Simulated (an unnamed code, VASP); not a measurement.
# Si5Ge3 in two plane-wave programs, part 2 of 2

Aim: how closely do two programs agree when they are given the same cell, functional and k mesh? The cell is invented: Ordered cell of the SiGe line on the Si structure. It may not be a known or stable phase.

VASP 6.6.1 and the unnamed code.

So far. Step 2 (VASP: single point, PBEsol): The run ends at a pressure of -0.39 GPa, with forces up to 0.38 eV/Å. Step 3 (unnamed code: single point, PBEsol): The run ends at a pressure of -0.26 GPa, with forces up to 0.39 eV/Å.

**6. VASP: single point, LDA**

Level of this step: LDA; plane waves and PAW (Ge_d, Si); invented cell (VASP).

A single point gives forces, pressure and levels at one fixed geometry, so differences don't come from the geometry; what else differs is listed under the comparison. The cell compared in this pair holds 161.54 Å³, against 168.03 Å³ for the pair before.

The input asks for a relaxation, which ended at its first step since no free force or stress exceeded the threshold; so it serves as a single point.

File INCAR:

```
SYSTEM = Si5Ge3
PREC = Accurate
ENCUT = 500
EDIFF = 1E-06
NELM = 100
ISMEAR = 0
SIGMA = 0.03
LREAL = .FALSE.
ALGO = Normal
GGA = CA
NBANDS = 39
LORBIT = 11
LWAVE = .FALSE.
LCHARG = .FALSE.
KPAR = 8
NCORE = 2
IBRION = 2
NSW = 30
ISIF = 4
EDIFFG = -0.01
```

File POSCAR:

```
Si5Ge3
1.0
    5.4462059169      0.0000000000      0.0000000000
    0.0000000000      5.4462059169      0.0000000000
    0.0000000000      0.0000000000      5.4462059169
Ge Si
3 5
Direct
    0.5000000000      0.0000000000      0.5000000000
    0.5000000000      0.5000000000      0.0000000000
    0.0000000000      0.0000000000      0.0000000000
    0.2476062724      0.2523937276      0.2523937276
    0.2476062724      0.7476062724      0.7476062724
    0.7523937276      0.2523937276      0.7476062724
    0.0000000000      0.5000000000      0.5000000000
    0.7523937276      0.7476062724      0.2523937276
```

File KPOINTS:

```
Automatic mesh
0
Gamma
4 4 4
0 0 0
```

Potentials, in the order of the species: Ge_d and Si (LDA family, release 64).

Launch:

```bash
$ mpirun -np 16 vasp_std
```

Numbers of over 12 decimals in the logs are rounded to 6 here.

Log:

```text
[banner, memory and clock lines left out]
running   16 mpi-ranks, on    1 nodes
[...]
LDA part: xc-table for (Slater(with rela. corr.)+CA(PZ))
 , standard interpolation
 POSCAR, INCAR and KPOINTS ok, starting setup
[...]
entering main loop
       N       E                     dE             d eps       ncg     rms          rms(c)
DAV:   1     0.561369792864E+03    0.56137E+03   -0.28162E+04   951   0.293E+03
DAV:   2     0.542049148754E+02   -0.50716E+03   -0.48640E+03   780   0.816E+02
DAV:   3    -0.409925213509E+02   -0.95197E+02   -0.92652E+02   926   0.189E+02
DAV:   4    -0.461344437705E+02   -0.51419E+01   -0.51229E+01   938   0.502E+01
[...]
DAV:  11    -0.452749222370E+02   -0.15778E-04   -0.19796E-05   813   0.208E-02    0.113E-02
DAV:  12    -0.452749212245E+02    0.10124E-05   -0.33870E-06   785   0.130E-02    0.489E-03
DAV:  13    -0.452749211531E+02    0.71435E-07   -0.38511E-07   572   0.523E-03
   1 F= -.45274921E+02 E0= -.45274921E+02  d E =-.452749E+02
[...]
reached required accuracy - stopping structural energy minimisation
```

Hardware: 16 MPI ranks of Intel Xeon 6975P-C (Granite Rapids), shared host.

OUTCAR, selected parts (step 6):

```text
  Total        1.4037598      1.4037598      1.4037598      0.0000000     -0.0000000      0.0000000
  in kB       13.9226280     13.9226280     13.9226280      0.0000000     -0.0000000      0.0000000
  external PRESSURE =      13.9226280 kB  Pullay stress =       0.0000000 kB

 POSITION                                       TOTAL-FORCE (eV/Angst)
 -----------------------------------------------------------------------------------
      2.72310      0.00000      2.72310         0.000000     -0.000000      0.000000
      2.72310      2.72310      0.00000         0.000000     -0.000000      0.000000
      0.00000      0.00000      0.00000         0.000000     -0.000000      0.000000
      1.34851      1.37459      1.37459         0.000898     -0.000898     -0.000898
      1.34851      4.07162      4.07162         0.000898      0.000898      0.000898
      4.09769      1.37459      4.07162        -0.000898     -0.000898      0.000898
      0.00000      2.72310      2.72310         0.000000     -0.000000      0.000000
      4.09769      4.07162      1.37459        -0.000898      0.000898     -0.000898
 -----------------------------------------------------------------------------------
    total drift:                               -0.000000     -0.000000      0.000000

  FREE ENERGIE OF THE ION-ELECTRON SYSTEM (eV)
  ---------------------------------------------------
  free  energy   TOTEN  =       -45.2749211531 eV

  energy  without entropy=      -45.2749211531  energy(sigma->0) =      -45.27492115

 reached required accuracy - stopping structural energy minimisation

[... 1 part as in an earlier step ...]

[... 2 further parts left out ...]
[key lines of the parts left out:]
E-fermi :   5.9302
```

The run keeps the 24 symmetry operations of its start, so it cannot find a distortion of lower symmetry.

**7. The unnamed code: single point, LDA**

The same cell, functional (in two slightly different forms), mesh and smearing now go to the unnamed code, which takes its cutoff from its data sets.

The cell is a member of a volume series, scaled by 0.985 from a relaxed one, so a pressure remains.

File input.yaml:

```yaml
crystal:
  lattice:
    - [5.44620592, 0.0, 0.0]
    - [0.0, 5.44620592, 0.0]
    - [0.0, 0.0, 5.44620592]
  atoms:
    - { symbol: Ge, position: [0.5, 0.0, 0.5] }
    - { symbol: Ge, position: [0.5, 0.5, 0.0] }
    - { symbol: Ge, position: [0.0, 0.0, 0.0] }
    - { symbol: Si, position: [0.24760627, 0.25239373, 0.25239373] }
    - { symbol: Si, position: [0.24760627, 0.74760627, 0.74760627] }
    - { symbol: Si, position: [0.75239373, 0.25239373, 0.74760627] }
    - { symbol: Si, position: [0.0, 0.5, 0.5] }
    - { symbol: Si, position: [0.75239373, 0.74760627, 0.25239373] }
hamiltonian:
  xc: lda
  pseudopotentials: { kind: paw }
kpoints:
  mp_grid: { grid: [4, 4, 4] }
scf:
  occupations: { method: gaussian, width: 0.03 }
  n_extra_bands: 6
output:
  forces: true
  stress: true
  eigenvalues: true
  write_density: true
  write_potential: true
  elf: true
  volumetric_format: npy
```

Launch:

```bash
$ dft run input.yaml --threads 4 --pin off --max-ram 9216MiB --backend cpu --events-out ev --progress --plain --runs-dir out
```

Log:

```text
[...]
Crystal: 8 atoms, lattice volume = 161.541 Å³
Basis set: ecut = 420 eV, 3119 PW (Γ)
Bands: 37, of which v1, the nominal top of the filled ones, is band 31 counted from 1 (30 counted from 0)
Symmetry: 24 space group operations
[...]
k-points: 10 of 64 (time reversal used)
[...]
k-point 0: bands = [... 27 lower, 4.3656, 7.3967, 7.3967, 7.3967, 7.7243, 7.7243, 8.1250, 8.1250, ... 2 higher]
  k-point 1: bands = [... 27 lower, 4.6068, 5.7776, 6.5320, 6.5320, 7.8433, 8.7968, 9.0669, 9.3435, ... 2 higher]
  k-point 2: bands = [... 27 lower, 5.3185, 5.3185, 5.4279, 5.4279, 8.2960, 8.4526, 10.3692, 10.4631, ... 2 higher]
  k-point 9: bands = [... 27 lower, 6.1295, 6.1295, 6.1790, 6.1790, 8.3388, 8.3388, 8.3388, 8.8369, ... 2 higher]
[key lines of the parts left out:]
SCF converged after 8 iterations
Free energy (F): -15690.287833 eV
Fermi energy:    7.561048 eV
P = ⅓ Tr σ = 1.3208 GPa (13.208 kbar)
```

The job ended after 1.2 s (4 threads of Intel Xeon 6975P-C (Granite Rapids), shared host; peak memory 0.49 GiB).

The run ends at a pressure of 1.32 GPa, with forces up to 0.0069 eV/Å.

**8. Side by side**

What differs besides the data sets and the points named for the pairs above, as far as they apply: the two LDA forms differ slightly; the cutoff is 420 eV in the unnamed code and 500 eV in VASP; the unnamed code makes its cores anew for this functional, VASP keeps those of its LDA data sets. Total energies have different zeros and are not compared.

The two programs side by side:

```
              quantity  unnamed  VASP  difference
        pressure (GPa)    1.32   1.39       -0.07
gap on the k mesh (eV)   0.328  0.329      -0.001
```

At this near-relaxed geometry the largest component of a force difference is 3 meV/Å. The unnamed code's pressure holds a Pulay correction of 0.04 GPa; VASP's holds none.

**9. VASP: single point, LDA**

A single point gives forces, pressure and levels at one fixed geometry, so differences don't come from the geometry; what else differs is listed under the comparison. The cell compared in this pair holds 166.46 Å³, against 161.54 Å³ for the pair before.

The input asks for a relaxation, which ended at its first step since no free force or stress exceeded the threshold; so it serves as a single point.

INCAR is that of step 6.

Changes to POSCAR since step 6:

```diff
@@ -2,5 +2,5 @@
 1.0
-    5.4462059169      0.0000000000      0.0000000000
-    0.0000000000      5.4462059169      0.0000000000
-    0.0000000000      0.0000000000      5.4462059169
+    5.5009453226      0.0000000000      0.0000000000
+    0.0000000000      5.5009453226      0.0000000000
+    0.0000000000      0.0000000000      5.5009453226
 Ge Si
```

KPOINTS is that of step 6.

Launch:

```bash
$ mpirun -np 16 vasp_std
```

Log:

```text
[... set-up lines as in an earlier step ...]
 entering main loop
       N       E                     dE             d eps       ncg     rms          rms(c)
DAV:   1     0.553592562587E+03    0.55359E+03   -0.27981E+04   945   0.295E+03
DAV:   2     0.555681105087E+02   -0.49802E+03   -0.47666E+03   780   0.813E+02
DAV:   3    -0.405831483816E+02   -0.96151E+02   -0.93206E+02   934   0.190E+02
DAV:   4    -0.460520686202E+02   -0.54689E+01   -0.54449E+01   924   0.517E+01
[...]
DAV:  10    -0.452771267094E+02   -0.54548E-04   -0.12862E-04  1043   0.573E-02    0.559E-02
DAV:  11    -0.452771382708E+02   -0.11561E-04   -0.23352E-05   807   0.192E-02    0.113E-02
DAV:  12    -0.452771374671E+02    0.80372E-06   -0.37411E-06   819   0.130E-02
   1 F= -.45277137E+02 E0= -.45277137E+02  d E =-.452771E+02
[...]
reached required accuracy - stopping structural energy minimisation
```

Parts of OUTCAR (step 9):

```text
  Total       -1.3026284     -1.3026284     -1.3026284     -0.0000000      0.0000000     -0.0000000
  in kB      -12.5377365    -12.5377365    -12.5377365     -0.0000000      0.0000000     -0.0000000
  external PRESSURE =     -12.5377365 kB  Pullay stress =       0.0000000 kB

 POSITION                                       TOTAL-FORCE (eV/Angst)
 -----------------------------------------------------------------------------------
      2.75047      0.00000      2.75047        -0.000000     -0.000000     -0.000000
      2.75047      2.75047      0.00000         0.000000     -0.000000     -0.000000
      0.00000      0.00000      0.00000         0.000000     -0.000000     -0.000000
      1.36207      1.38840      1.38840        -0.001113      0.001113      0.001113
      1.36207      4.11254      4.11254        -0.001113     -0.001113     -0.001113
      4.13888      1.38840      4.11254         0.001113      0.001113     -0.001113
      0.00000      2.75047      2.75047         0.000000     -0.000000     -0.000000
      4.13888      4.11254      1.38840         0.001113     -0.001113      0.001113
 -----------------------------------------------------------------------------------
    total drift:                               -0.000000     -0.000000     -0.000000

  FREE ENERGIE OF THE ION-ELECTRON SYSTEM (eV)
  ---------------------------------------------------
  free  energy   TOTEN  =       -45.2771374671 eV

  energy  without entropy=      -45.2771374671  energy(sigma->0) =      -45.27713747

[... 2 parts as in an earlier step ...]

[... 2 further parts left out ...]
[key lines of the parts left out:]
E-fermi :   5.6538
```

**10. The unnamed code: single point, LDA**

The same cell, functional (in two slightly different forms), mesh and smearing now go to the unnamed code, which takes its cutoff from its data sets.

The cell is a member of a volume series, scaled by 1.015 from a relaxed one, so a pressure remains.

Changes to input.yaml since step 7:

```diff
@@ -2,5 +2,5 @@
   lattice:
-    - [5.44620592, 0.0, 0.0]
-    - [0.0, 5.44620592, 0.0]
-    - [0.0, 0.0, 5.44620592]
+    - [5.50094532, 0.0, 0.0]
+    - [0.0, 5.50094532, 0.0]
+    - [0.0, 0.0, 5.50094532]
   atoms:
@@ -26,5 +26 @@
   eigenvalues: true
-  write_density: true
-  write_potential: true
-  elf: true
-  volumetric_format: npy
```

Launch:

```bash
$ dft run input.yaml --threads 4 --pin off --max-ram 9216MiB --backend cpu --events-out ev --progress --plain --runs-dir out
```

Log:

```text
[...]
Crystal: 8 atoms, lattice volume = 166.461 Å³
Basis set: ecut = 420 eV, 3239 PW (Γ)
Bands: 37, of which v1, the nominal top of the filled ones, is band 31 counted from 1 (30 counted from 0)
Symmetry: 24 space group operations
[...]
k-points: 10 of 64 (time reversal used)
[...]
k-point 0: bands = [... 27 lower, 4.1019, 7.0433, 7.0433, 7.0433, 7.4263, 7.4263, 7.8116, 7.8116, ... 2 higher]
  k-point 1: bands = [... 27 lower, 4.3352, 5.3820, 6.2083, 6.2083, 7.5324, 8.4754, 8.7283, 8.9949, ... 2 higher]
  k-point 2: bands = [... 27 lower, 5.0266, 5.0266, 5.1371, 5.1371, 7.9684, 8.1219, 9.9903, 10.0774, ... 2 higher]
  k-point 9: bands = [... 27 lower, 5.8085, 5.8085, 5.8581, 5.8581, 7.8786, 7.8786, 7.8786, 8.3630, ... 2 higher]
[key lines of the parts left out:]
SCF converged after 7 iterations
Free energy (F): -15690.286750 eV
Fermi energy:    7.235235 eV
P = ⅓ Tr σ = -1.3169 GPa (-13.169 kbar)
```

Wall time 0.97 s (4 threads); peak memory 0.48 GiB; 2.9 s of CPU time.

The run ends at a pressure of -1.32 GPa, with forces up to 0.0030 eV/Å.

**11. Side by side**

Compared:

```csv
quantity,unnamed code,VASP,difference
pressure (GPa),-1.32,-1.25,-0.06
gap on the k mesh (eV),0.383,0.384,-0.001
```

At this near-relaxed geometry the largest component of a force difference is 3 meV/Å. The unnamed code's pressure holds a Pulay correction of 0.04 GPa; VASP's holds none.

**12. Results**

| Quantity | Value |
| --- | --- |
| r.m.s. force difference (single point, PBEsol) | 4.1 meV/Å |
| difference in gap on the k mesh (single point, LDA, volume scaled by 0.985) | -0.0011 eV |
| difference in gap on the k mesh (single point, LDA, volume scaled by 1.015) | -0.0011 eV |

What this shows: The r.m.s. force difference is 4.1 meV/Å (single point, PBEsol), within the 12 meV/Å picked in this series as the mark of a large difference. For single point, PBEsol: no further run halves the r.m.s. force difference; only the unnamed code's side was varied. The all-electron run, which needs no data set, lies 4.3 meV/Å from VASP, against 4.1 for the unnamed code's PAW result. How closely two codes agree says nothing of how well the functional describes the real material.

[Lines on the potential files, build, host, timing and source positions are cut from VASP's logs without a mark.]

[Logs are printed without paths, hosts, clocks, repeated set-up lines and the standing remarks that a program may print on its own settings, such as how far it seeks lower states.]

[Hosts, paths, dates, database ids (printed as entryN), source tags and the programs' standing remarks are cut or masked in the printed files.]
